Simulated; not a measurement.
# Bi2C3N6 (R32): the dielectric response by several routes

Aim: the electronic dielectric constant of Bi2C3N6 (R32) by perturbation theory, a sum over states and the RPA step of G0W0.

Main program and level: unnamed code; linear response on PBE, plane waves, PAW.

## (1) The structure

The structure is trigonal, space group R32 (No. 155). The conventional cell has a = 6.768 Å, b = 6.768 Å, c = 15.282 Å, α = 90.00°, β = 90.00°, γ = 120.00°. Nearest to Bi lie 6 N at 2.45 to 2.49 Å. Nearest to C lie 2 N at 1.23 Å. N has 1 C at 1.23 Å and 2 Bi at 2.45 to 2.49 Å nearest. Farther neighbours and most contacts between anions are not listed.

As a file:

```cif
data_structure
_symmetry_space_group_name_H-M 'R32:H'
_symmetry_Int_Tables_number 155
_cell_length_a 6.7685
_cell_length_b 6.7685
_cell_length_c 15.2821
_cell_angle_alpha 90.000
_cell_angle_beta 90.000
_cell_angle_gamma 120.000
_cell_volume 606.31
loop_
_atom_site_label
_atom_site_type_symbol
_atom_site_symmetry_multiplicity
_atom_site_Wyckoff_symbol
_atom_site_fract_x
_atom_site_fract_y
_atom_site_fract_z
_atom_site_occupancy
Bi1 Bi 6 c 0.33333 0.66667 0.84158 1
C1 C 9 d 0.00000 0.72460 0.00000 1
N1 N 18 f 0.98070 0.56506 0.40765 1
```

The cell and positions are those that the Materials Project relaxed with its own functionals (PBE, PBE+U or r2SCAN), kept fixed. Spin-orbit coupling is left out unless a step names it.

## (2) Response to a homogeneous field

The response to a uniform field gives ε∞, a yardstick for the screening that GW builds on its mesh.

This step: dielectric response by perturbation theory, PBE, plane waves, PAW; PAW set soft_1.

input.yaml reads:

```yaml
crystal:
  lattice:
    - [3.3842464878, 1.9538956208, 5.0940350304]
    - [-3.3842464878, 1.9538956208, 5.0940350304]
    - [0.0, -3.9077912415, 5.0940350304]
  atoms:
    - { symbol: Bi, position: [0.17491781, 0.17491781, 0.17491781] }
    - { symbol: Bi, position: [0.82508219, 0.82508219, 0.82508219] }
    - { symbol: C, position: [0.0, 0.72460066, 0.27539934] }
    - { symbol: C, position: [0.72460066, 0.27539934, 0.0] }
    - { symbol: C, position: [0.27539934, 0.0, 0.72460066] }
    - { symbol: "N", position: [0.38835078, 0.99201894, 0.84259242] }
    - { symbol: "N", position: [0.99201894, 0.84259242, 0.38835078] }
    - { symbol: "N", position: [0.84259242, 0.38835078, 0.99201894] }
    - { symbol: "N", position: [0.15740758, 0.00798106, 0.61164922] }
    - { symbol: "N", position: [0.61164922, 0.15740758, 0.00798106] }
    - { symbol: "N", position: [0.00798106, 0.61164922, 0.15740758] }
kpoints:
  mp_grid: { grid: [4, 4, 4] }
hamiltonian:
  xc: pbe
  pseudopotentials: { kind: paw, paw: { folder: soft_1 } }
scf:
  occupations: { method: fixed }
dielectric: {}
```

Command:

```
> dft run input.yaml --threads 2 --pin off --max-ram 92160MiB --backend cuda --events-out ev --progress --plain --runs-dir out --devices 1 --max-vram 13GiB
```

Numbers of over 12 decimals in the logs are rounded to 6 here.

The program printed:

```text
GPUs: using 1 of 1 available (devices: 1).
Engine: dft, x86_64-unknown-linux-gnu
Pseudopotentials: kind: paw
Pseudopotential: Bi, paw, valence charge 15, recommended cutoff 420 eV (normal), soft_1/Bi.paw
Pseudopotential: C, paw, valence charge 4, recommended cutoff 420 eV (normal), soft_1/C.paw
Pseudopotential: N, paw, valence charge 5, recommended cutoff 420 eV (normal), soft_1/N.paw
Functional definition: PBE
  parameter kappa = 0.804
  parameter beta = 0.066725
  exchange = pbe_x(kappa = kappa, mu = beta*pi^2/3)
  correlation = pbe_c(beta = beta)
device memory: the entry about to start is reckoned to put 2.6 GiB on a device that reports 64.5 GiB free (of which the cap on the GPU budget leaves the run 13.0 GiB)
GPU FFT provider: cuFFT
GPU libraries: cuBLAS 13.8.2, cuFFT 12.4.0, cuSOLVER 12.3.4
Crystal: 11 atoms, lattice volume = 202.105 Å³
Basis set: ecut = 420 eV, 3959 PW (Γ), exchange–correlation on 90×90×90 points (8 copies of the dense FFT grid, shifted against one another)
Bands: 47, of which v1, the nominal top of the filled ones, is band 36 counted from 1 (35 counted from 0)
Symmetry: 6 space group operations
k-points: 36 of 64 (irreducible under 1 space group operation, time reversal used)
Non-local potential: Bi, projectors of the file, l = 0: 2, l = 1: 2, l = 2: 2, l = 3: 1
Non-local potential: C, projectors of the file, l = 0: 2, l = 1: 2, l = 2: 1
Non-local potential: N, projectors of the file, l = 0: 2, l = 1: 2, l = 2: 1
PAW form: soft (Blöchl's): semilocal exchange-correlation on the pseudo side does not see the compensation charge
PAW one-centre angular grid: Bi, 590 points (default); XC on 64 Gauss nodes
PAW one-centre angular grid: C, 110 points (default); XC on 64 Gauss nodes
PAW one-centre angular grid: N, 110 points (default); XC on 64 Gauss nodes
Initial density: superposition of atomic densities (chi_scale 0.1, normalization cell, long waves kept (reshape's long-wave potential 0.07 eV rms))
Initial wavefunctions: pseudopotential atomic-orbital guess
GPU buffer pool allocated for 91125 grid points (all kernels)
GPU transforms: local potential and band sums: pruned to the plane-wave sphere, on 45×45×45
Functional: x = pbe(κ = 0.804, μ = 0.219515), c = pbe(β = 0.066725)
SCF iter   1: F=—  HF=-27857.724325 eV  |F-HF|=—  |Δ(HF+E_count)|=         —  Δρ=9.25e-2  dr2=1.84e1  ethr=3.10e-3  ⟨swp⟩=5.0  Hψ=6131  notcnv=0  defer=310
preconditioner: auto → Resta (q_TF=auto, 2.297 Å⁻¹)  ε∞=2.7  [insulator: Δε(μ)=2.659 eV  Ē_g=16.988 eV  n_scr=50 (ndim 8)  ℏωp=22.2 eV  f_vac=0.173  ε∞_Penn≈2.7]
SCF iter   2: F=—  HF=-27852.605633 eV  |F-HF|=—  |Δ(HF+E_count)|=    5.12e0  Δρ=3.85e-2  dr2=1.82e0  ethr=3.10e-3  ⟨swp⟩=3.4  Hψ=3692  notcnv=0  defer=315
SCF iter   3: F=—  HF=-27852.220848 eV  |F-HF|=—  |Δ(HF+E_count)|=   3.85e-1  Δρ=1.63e-2  dr2=4.58e-1  ethr=2.52e-3  ⟨swp⟩=2.0  Hψ=2420  notcnv=0  defer=311
SCF iter   4: F=—  HF=-27852.156014 eV  |F-HF|=—  |Δ(HF+E_count)|=   6.48e-2  Δρ=4.33e-3  dr2=3.58e-2  ethr=6.36e-4  ⟨swp⟩=3.0  Hψ=3349  notcnv=0  defer=323
SCF iter   5: F=—  HF=-27852.161787 eV  |F-HF|=—  |Δ(HF+E_count)|=   5.77e-3  Δρ=1.07e-3  dr2=3.72e-3  ethr=4.97e-5  ⟨swp⟩=2.7  Hψ=2386  notcnv=0  defer=323
SCF iter   6: F=—  HF=-27852.164588 eV  |F-HF|=—  |Δ(HF+E_count)|=   2.80e-3  Δρ=2.84e-4  dr2=3.03e-4  ethr=5.16e-6  ⟨swp⟩=2.0  Hψ=2135  notcnv=0  defer=323
SCF iter   7: F=—  HF=-27852.164777 eV  |F-HF|=—  |Δ(HF+E_count)|=   1.89e-4  Δρ=6.77e-5  dr2=1.39e-5  ethr=4.21e-7  ⟨swp⟩=2.0  Hψ=2366  notcnv=0  defer=323
SCF iter   8: F=—  HF=-27852.164790 eV  |F-HF|=—  |Δ(HF+E_count)|=   1.29e-5  Δρ=1.92e-5  dr2=6.44e-7  ethr=1.93e-8  ⟨swp⟩=3.0  Hψ=2856  notcnv=0  defer=211
SCF iter   9: F=—  HF=-27852.164909 eV  |F-HF|=—  |Δ(HF+E_count)|=   1.19e-4  Δρ=3.26e-6  dr2=3.54e-8  ethr=8.95e-10  ⟨swp⟩=2.0  Hψ=2848  notcnv=0  defer=179
SCF iter  10: F=—  HF=-27852.164909 eV  |F-HF|=—  |Δ(HF+E_count)|=   7.60e-8  Δρ=1.35e-6  dr2=5.14e-9  ethr=4.91e-11  ⟨swp⟩=2.0  Hψ=2233  notcnv=0  defer=179
SCF iter  11: F=—  HF=-27852.164909 eV  |F-HF|=—  |Δ(HF+E_count)|=  8.22e-10  Δρ=3.02e-7  dr2=2.06e-10  ethr=7.14e-12  ⟨swp⟩=2.0  Hψ=2218  notcnv=0  defer=180
SCF iter  12: F=-27852.164909 eV  HF=-27852.164909 eV  |F-HF|=5.09e-11  |Δ(HF+E_count)|=  3.49e-10  Δρ=1.98e-7  dr2=7.52e-11  ethr=1.00e-12  ⟨swp⟩=11.9  Hψ=7365  notcnv=0
SCF 1 converged in 12 iterations: F = -27852.164909 eV  dr2 = 7.52e-11
  greatest PAW one-centre occupation: 0.990 electrons in one spin orbital (limit 2), on the Bi atom at site 0 (counted from 0), in its partial waves of l = 2
the response reads at least the filled bands of the reference SCF and the lowest empty band at each k-point, and that SCF's band table does not vouch for those bands. The notice of the band table in this run's record says why
device memory: the entry about to start is reckoned to put 1.0 GiB on a device that reports 62.4 GiB free (of which the cap on the GPU budget leaves the run 12.9 GiB)
NSCF: frozen V_eff on 1 k-points
device memory: the entry about to start is reckoned to put 1.0 GiB on a device that reports 63.1 GiB free (of which the cap on the GPU budget leaves the run 12.9 GiB)
NSCF: frozen V_eff on 1 k-points
device memory: the entry about to start is reckoned to put 1.0 GiB on a device that reports 62.6 GiB free (of which the cap on the GPU budget leaves the run 12.9 GiB)
NSCF: frozen V_eff on 1 k-points
device memory: the entry about to start is reckoned to put 1.0 GiB on a device that reports 62.4 GiB free (of which the cap on the GPU budget leaves the run 12.9 GiB)
NSCF: frozen V_eff on 1 k-points
device memory: the entry about to start is reckoned to put 1.0 GiB on a device that reports 61.9 GiB free (of which the cap on the GPU budget leaves the run 12.9 GiB)
NSCF: frozen V_eff on 1 k-points
device memory: the entry about to start is reckoned to put 1.0 GiB on a device that reports 61.3 GiB free (of which the cap on the GPU budget leaves the run 12.9 GiB)
NSCF: frozen V_eff on 1 k-points
device memory: the entry about to start is reckoned to put 0.1 GiB (of the 0.2 GiB reckoned in all, the device holds 0.1 GiB already) on a device that reports 60.9 GiB free (of which the cap on the GPU budget leaves the run 12.9 GiB)
device memory: the entry about to start is reckoned to put 2.1 GiB (of the 2.2 GiB reckoned in all, the device holds 0.1 GiB already) on a device that reports 60.9 GiB free (of which the cap on the GPU budget leaves the run 12.9 GiB)
DFPT response loops at Γ: preconditioner auto → none (the input reference at scf.mixing.eps_inf says where Resta's filter doesn't serve); β = 0.50; Broyden in place of MSR1
── the response to a field inside a basis, on 4×4×4 k-points: an SCF that follows is theirs, and a resumed run solves both again ──
device memory: the entry about to start is reckoned to put 0.4 GiB on a device that reports 52.9 GiB free (of which the cap on the GPU budget leaves the run 12.9 GiB)
GPU FFT provider: cuFFT
GPU libraries: cuBLAS 13.8.2, cuFFT 12.4.0, cuSOLVER 12.3.4
Bands: 37, of which v1, the nominal top of the filled ones, is band 36 counted from 1 (35 counted from 0)
k-points: 10 of 64 (time reversal used)
Initial density: handed on by an earlier stage of this run
Initial wavefunctions: pseudopotential atomic-orbital guess (no wavefunctions were taken with the density)
GPU buffer pool allocated for 91125 grid points (all kernels)
GPU transforms: band sums: pruned to the plane-wave sphere, on 45×45×45
Eigensolver: Dense (10 Hₖ)
SCF iter   1: F=—  HF=-27852.007620 eV  |F-HF|=—  |Δ(HF+E_count)|=         —  Δρ=2.71e-4  dr2=4.97e-5  ethr=1.00e-1
preconditioner: auto → Resta (q_TF=auto, 2.297 Å⁻¹)  ε∞=3.5  [insulator: Δε(μ)=1.602 eV  Ē_g=14.056 eV  n_scr=50 (ndim 8)  ℏωp=22.2 eV  f_vac=0.241  ε∞_Penn≈3.5]
SCF iter   2: F=—  HF=-27852.007666 eV  |F-HF|=—  |Δ(HF+E_count)|=   4.62e-5  Δρ=1.51e-4  dr2=1.69e-5  ethr=6.91e-8
SCF iter   3: F=—  HF=-27852.007687 eV  |F-HF|=—  |Δ(HF+E_count)|=   2.08e-5  Δρ=2.51e-5  dr2=1.62e-6  ethr=2.35e-8
SCF iter   4: F=—  HF=-27852.007687 eV  |F-HF|=—  |Δ(HF+E_count)|=   2.82e-7  Δρ=8.83e-6  dr2=1.80e-7  ethr=2.25e-9
SCF iter   5: F=-27852.007687 eV  HF=-27852.007687 eV  |F-HF|=5.52e-9  |Δ(HF+E_count)|=   6.63e-8  Δρ=1.86e-6  dr2=1.72e-8  ethr=2.50e-10
SCF 1 converged in 5 iterations: F = -27852.007687 eV  dr2 = 1.72e-8
device memory: the entry about to start is reckoned to put 0.1 GiB on a device that reports 53.0 GiB free (of which the cap on the GPU budget leaves the run 12.9 GiB)
device memory: the entry about to start is reckoned to put 2.1 GiB on a device that reports 52.8 GiB free (of which the cap on the GPU budget leaves the run 12.7 GiB)
DFPT response loops at Γ: mixed as the last ones told, above
SCF converged after 12 iterations
Free energy (F): -27852.164909 eV
Harris-Foulkes:  -27852.164909 eV  (|F-HF|=5.09e-11)
Internal energy: -27852.164909 eV  (E = F + TS)
E sigma→0 (E₀):  -27852.164909 eV
Fermi energy:    4.185779 eV
--- Per-component energies (eV) ---
  E_band       = -553.074385
  E_kinetic    = 1522.609666
  E_local      = -6265.407417  (includes V_loc(G=0)·N_el)
  E_nonlocal   = 1104.810614
  E_hartree    = 2342.037053
  E_xc         = -794.087438
  E_vxc        = -876.726386  (∫ρ·V_xc dr)
  E_paw        = -22387.666297  (= ΣΔE_a)
  E_vpaw       = -722.440629  (= ΣTr[D̂ρ^β])
  E_aug_tail   = 0.005799  (compensation charges beyond the density's cutoff)
  E_ewald      = -3374.466889
  E_smearing   = -0.000000  (= −TS)
  E_closure    = 0.000000  (closes the sum)
  Σ components = -27852.164909   (vs F -27852.164909, Δ=0.00e0)
--- Band table (eV; the first three rows and the last of 36) ---
  k-point 0: bands = [... 32 lower, 2.3709, 3.3987, 3.3987, 4.1858, 7.1647, 7.3016, 7.3016, 7.7563, ... 7 higher]
  k-point 1: bands = [... 32 lower, 2.5173, 3.0610, 3.3139, 3.9310, 6.7490, 7.1969, 7.6128, 7.7697, ... 7 higher]
  k-point 2: bands = [... 32 lower, 2.5539, 2.9961, 3.3105, 3.3398, 6.7003, 6.9156, 7.3484, 7.8191, ... 7 higher]
  k-point 35: bands = [... 32 lower, 2.1816, 3.0169, 3.0169, 3.8819, 6.2999, 6.2999, 6.7435, 7.9734, ... 7 higher]
--- Dielectric response (ions clamped): 3 representative field directions + reference, inside a basis on a mesh of 64 k-points (Σ response iterations 24) ---
  ε∞ (high-frequency dielectric tensor):
        4.154154    -0.000000     0.000000
       -0.000000     4.154154     0.000000
        0.000000     0.000000     9.100111
  Born effective charges Z* (e; rows j = field, columns β = displacement):
    site 0:
         4.17920   -0.20634    0.00000
         0.20634    4.17920    0.00000
        -0.00000    0.00000    7.34958
    site 1:
         4.17920    0.20634   -0.00000
        -0.20634    4.17920    0.00000
         0.00000    0.00000    7.34958
    site 2:
         0.52679    0.75283   -2.39490
         0.75283   -0.34251   -1.38269
        -2.48938   -1.43724    7.20244
    site 3:
        -0.77716   -0.00000   -0.00000
        -0.00000    0.96143    2.76539
         0.00000    2.87449    7.20244
    site 4:
         0.52679   -0.75283    2.39490
        -0.75283   -0.34251   -1.38269
         2.48938   -1.43724    7.20244
    site 5:
        -2.02021   -0.42571   -1.58609
        -0.46292   -0.85806    1.00546
        -1.74586    1.13653   -6.05108
    site 6:
        -0.76381   -0.26246    1.66380
        -0.29967   -2.11446    0.87087
         1.85719    0.94369   -6.05108
    site 7:
        -1.53339    0.74399   -0.07771
         0.70678   -1.34488   -1.87632
        -0.11133   -2.08022   -6.05108
    site 8:
        -0.76381    0.26246   -1.66380
         0.29967   -2.11446    0.87087
        -1.85719    0.94369   -6.05108
    site 9:
        -1.53339   -0.74399    0.07771
        -0.70678   -1.34488   -1.87632
         0.11133   -2.08022   -6.05108
    site 10:
        -2.02021    0.42571    1.58609
         0.46292   -0.85806    1.00546
         1.74586    1.13653   -6.05108
  Z* charge neutrality: 9.767e-3 e pre-enforcement
  solved inside a basis spanned on kpoints, on 4×4×4 k-points, its susceptibility summed on 8×8×8: ε∞ is read to err by 5.4e-2, Z* by 5.4e-2 e (field_mesh: kpoints solves on kpoints); Z* is corrected for what the basis lacks
```

Run time: 42 s. Hardware: 1 × NVIDIA H100 80GB HBM3 (shared by 6 runs) with 2 threads of AMD EPYC 7R13 (Zen 3), shared host; peak memory 2.2 GiB.

The column dr2 measures how far the density is from self-consistency, as an energy; F and HF (Harris–Foulkes) agree once it is small.

This step gave:

* stated error of ε∞: 0.054

One over ε∞ averages 0.20, somewhat under the quarter of exact exchange in PBE0.

High-frequency dielectric tensor:

```
4.15 0.00 0.00
0.00 4.15 0.00
0.00 0.00 9.10
```

Born effective charge (e), principal values of the symmetric part by kind of site:

```csv
atom,atoms with these values,low,middle,high,mean
Bi1,2,4.18,4.18,7.35,5.24
C3,3,-0.78,-0.12,8.29,2.46
N6,6,-6.78,-1.92,-0.23,-2.98
```

In full for Bi1:

```
 4.18 -0.21  0.00
 0.21  4.18  0.00
 0.00  0.00  7.35
```

## (3) Independent-particle spectrum

The independent-particle spectrum shows where the oscillator strength lies, before excitons and local fields.

This step: independent-particle optics on PBE, plane waves, PAW; PAW set soft_1.

Changes to input.yaml since step 2:

```diff
@@ -24,2 +24,4 @@
   occupations: { method: fixed }
-dielectric: {}
+  n_extra_bands: 138
+output:
+  optics: { e_range: [0, 25], de: 0.1, sigma: 0.2 }
```

The program printed:

```text
[...]
GPUs: using 1 of 1 available (devices: 1).
[...]
GPU FFT provider: cuFFT
GPU libraries: cuBLAS 13.8.2, cuFFT 12.4.0, cuSOLVER 12.3.4
Crystal: 11 atoms, lattice volume = 202.105 Å³
Basis set: ecut = 420 eV, 3959 PW (Γ)
Bands: 174, of which v1, the nominal top of the filled ones, is band 36 counted from 1 (35 counted from 0)
Symmetry: 6 space group operations
[...]
k-points: 13 of 64 (time reversal used)
[...]
GPU buffer pool allocated for 91125 grid points (all kernels)
[...]
SCF iter   1: F=—  HF=-27857.723145 eV  |F-HF|=—  |Δ(HF+E_count)|=         —  Δρ=9.27e-2  dr2=1.85e1  ethr=3.10e-3  ⟨swp⟩=4.0  Hψ=7880  notcnv=0  defer=1719
[...]
SCF iter  12: F=-27852.164991 eV  HF=-27852.164991 eV  |F-HF|=1.09e-11  |Δ(HF+E_count)|=  8.37e-11  Δρ=6.49e-8  dr2=8.54e-12  ethr=1.00e-12  ⟨swp⟩=12.6  Hψ=18363  notcnv=0
SCF 1 converged in 12 iterations: F = -27852.164991 eV  dr2 = 8.54e-12
[...]
Optics k sum: 0 of 13 k-points
Optics k sum: 1 of 13 k-points
[...]
Optics k sum: 13 of 13 k-points
[...]
SCF converged after 12 iterations
Free energy (F): -27852.164991 eV
[...]
Internal energy: -27852.164991 eV  (E = F + TS)
E sigma→0 (E₀):  -27852.164991 eV
Fermi energy:    4.185773 eV
[...]
--- Band table (eV; the first three rows and the last of 13) ---
  k-point 0: bands = [... 32 lower, 2.3709, 3.3987, 3.3987, 4.1858, 7.1647, 7.3016, 7.3016, 7.7563, ... 134 higher]
  k-point 1: bands = [... 32 lower, 2.5173, 3.0610, 3.3139, 3.9310, 6.7490, 7.1969, 7.6127, 7.7697, ... 134 higher]
  k-point 2: bands = [... 32 lower, 2.5539, 2.9961, 3.3105, 3.3398, 6.7003, 6.9156, 7.3484, 7.8191, ... 134 higher]
  k-point 12: bands = [... 32 lower, 2.1816, 3.0169, 3.0169, 3.8819, 6.2999, 6.2999, 6.7435, 7.9734, ... 134 higher]
```

Wall time 45 s (1 × NVIDIA H100 80GB HBM3 (shared by 6 runs) with 2 threads); peak memory 1.9 GiB.

This step gave:

* ε∞ without local fields (xx, yy, zz): 4.615, 4.615, 9.754
* electrons in the f-sum (xx, yy, zz): 65.42, 65.42, 68.17
* bands in the explicit sum (the static value is completed to all bands): 174

The sum gives ε∞ = 4.62 and 9.75 without local fields.

The ε₂ has structure finer than the step of the table below, so its rows give means over 1 eV, whole bins alone (the curve runs from 0 to 25 eV). Peaks (eV: height): xx=yy 3.9: 4.89, 7.4: 3.64; zz 3.1: 26.2, 7.0: 4.83.

Independent particles, no local fields, Gaussian width 0.2 eV. Table of ε₂ by photon energy; means over each step:

```csv
photon energy (eV),xx=yy,zz
1,1.1e-4,0
2,0.288,0.306
3,2.67,18.2
4,4.53,13.9
5,3.89,7.81
6,2.00,2.24
7,2.70,4.49
8,2.91,3.27
9,2.52,1.59
10,2.19,0.666
11,1.58,0.788
12,1.69,0.653
13,1.65,0.800
14,1.72,0.986
15,1.27,1.39
16,1.00,1.72
17,0.827,0.905
18,0.770,0.648
19,0.605,0.575
20,0.488,0.467
21,0.386,0.314
22,0.375,0.261
23,0.330,0.211
24,0.324,0.211
```

The loss function has structure finer than the step of the table below, so its rows give means over 0.5 eV, whole bins alone (the curve runs from 0 to 25 eV). Peaks (eV: height): xx=yy 5.80: 0.349, 18.30: 1.15; zz 6.10: 0.569, 10.30: 1.45, 11.50: 1.49, 20.10: 1.63.

Independent particles, no local fields, Gaussian width 0.2 eV. The loss function by photon energy; means over each step:

```csv
photon energy (eV),xx=yy,zz
1.0,0,0
1.5,4.3e-4,0
2.0,0.00784,2.1e-4
2.5,0.0202,0.00650
3.0,0.0556,0.0268
3.5,0.0848,0.0582
4.0,0.119,0.0702
4.5,0.158,0.0780
5.0,0.216,0.0685
5.5,0.306,0.128
6.0,0.297,0.414
6.5,0.198,0.269
7.0,0.165,0.210
7.5,0.225,0.223
8.0,0.294,0.248
8.5,0.319,0.245
9.0,0.329,0.299
9.5,0.335,0.405
10.0,0.449,1.00
10.5,0.520,1.30
11.0,0.512,1.24
11.5,0.460,1.38
12.0,0.471,1.09
12.5,0.512,0.805
13.0,0.473,0.688
13.5,0.487,0.588
14.0,0.536,0.592
14.5,0.623,0.520
15.0,0.810,0.450
15.5,0.898,0.506
16.0,0.896,0.512
16.5,0.970,0.750
17.0,1.04,1.13
17.5,0.947,1.42
18.0,1.07,1.43
18.5,1.14,1.40
19.0,1.12,1.50
19.5,1.11,1.49
20.0,1.12,1.58
20.5,0.966,1.60
21.0,0.769,1.27
21.5,0.715,1.01
22.0,0.670,0.823
22.5,0.602,0.668
23.0,0.526,0.506
23.5,0.467,0.410
24.0,0.419,0.376
24.5,0.385,0.313
```

Independent particles, no local fields, Gaussian width 0.2 eV. Table of ε₁ by photon energy:

```csv
photon energy (eV),xx=yy,zz
0,4.59,9.73
1,4.77,10.4
2,5.67,14.0
3,6.89,17.9
4,3.99,0.781
5,1.52,-7.84
6,1.67,-0.731
7,3.07,-0.270
8,1.21,-1.28
9,1.31,-1.67
10,0.425,-0.485
11,0.800,0.0349
12,0.778,0.421
13,0.882,0.692
14,0.418,0.847
15,0.0837,1.09
16,0.326,0.461
17,0.352,-0.143
18,0.354,0.189
19,0.416,0.237
20,0.433,0.268
21,0.590,0.386
22,0.650,0.501
23,0.720,0.608
24,0.812,0.722
25,0.938,0.890
```

[end of part 1 of 2]

[Paths, hosts, dates, memory and timing lines, banners, echoed tables and standing remarks are left out of the program output.]

[Logs are printed without paths, hosts, clocks, repeated set-up lines and the standing remarks that a program may print on its own settings, such as how far it seeks lower states.]

[Runs of the session that timed out or met a known fault of the program may be left out.]

[Cells called generated may have been cut or substituted from an entry of the Crystallography Open Database or the Materials Project.]

[Hosts, paths, dates, database ids (printed as entryN), source tags and the programs' standing remarks are cut or masked in the printed files.]
